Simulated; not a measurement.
Consider Sb (honeycomb multilayer).

The cell holds 4 atoms: 4 Sb. Cell: a = 4.078 Å, b = 4.078 Å, c = 37.800 Å, α = 90.0°, β = 90.0°, γ = 120.0°. Regions: layer 1 (Sb-hc), 2 atoms (2 Sb); layer 2 (Sb-hc), 2 atoms (2 Sb). Vacuum lies along c.

```xyz
4
Lattice="4.0785 0.0000 0.0000 -2.0392 3.5321 0.0000 0.0000 0.0000 37.8000" Properties=species:S:1:pos:R:3
Sb    0.0000    2.3547   16.8918
Sb    2.0392    1.1774   15.2464
Sb    2.0392    1.1774   22.5536
Sb    0.0000    2.3547   20.9082
```

The structure was relaxed with PBE-D3(BJ). The runs that relaxed it are not among those shown. Spin-orbit coupling is left out unless a run names it.

Gaps computed with an electronic-structure code without a self-energy: PBE 0.92 eV and PBE+SOC 0.64 eV.

**Question.** What gap should G0W0 on PBE give (3×3×1 mesh, 647 empty bands, screening to 65 eV, PAW set soft_1 files)?

About 1.10 eV: on its mesh the run moves the gap from 0.89 eV by +0.21 eV. Spin-orbit coupling is not in that value; its −0.27 eV at the PBE level would bring it to about 0.83 eV. Bands and cutoff are finite, so the gap is not at the basis limit. The miss can reach some tenths of an eV and take either sign; the mesh is an error of its own. The mesh in the plane is coarse for a sheet; gap and any exciton binding can still move on denser ones. The many-body steps are scalar-relativistic: spin-orbit coupling is not in them.

Wall times in the study that this comes from, which may hold more runs than are used here (Sb, 4 atoms, cutoff 420 eV), all on 4 threads of Arm Neoverse V1, shared host:

| run | level | k-mesh | empty bands | screening cutoff | frequencies | wall time |
| --- | --- | --- | --- | --- | --- | --- |
| SCF and bands | PBE | 6×6×1 | – | – | – | 9.4 s |
| G0W0 | PBE | 3×3×1 | 647 | 65 eV | contour deformation | 3.9 min |
| SCF and bands | PBE, spin-orbit | 6×6×1 | – | – | – | 37 s |

[Paths, hosts, dates, memory and timing lines, banners, echoed tables and standing remarks are left out of the program output.]

[Logs are printed without paths, hosts, clocks, repeated set-up lines and the standing remarks that a program may print on its own settings, such as how far it seeks lower states.]

[Runs of the session that timed out or met a known fault of the program may be left out.]

[Cells called generated may have been cut or substituted from an entry of the Crystallography Open Database or the Materials Project.]

[Hosts, paths, dates, database ids (printed as entryN), source tags and the programs' standing remarks are cut or masked in the printed files.]
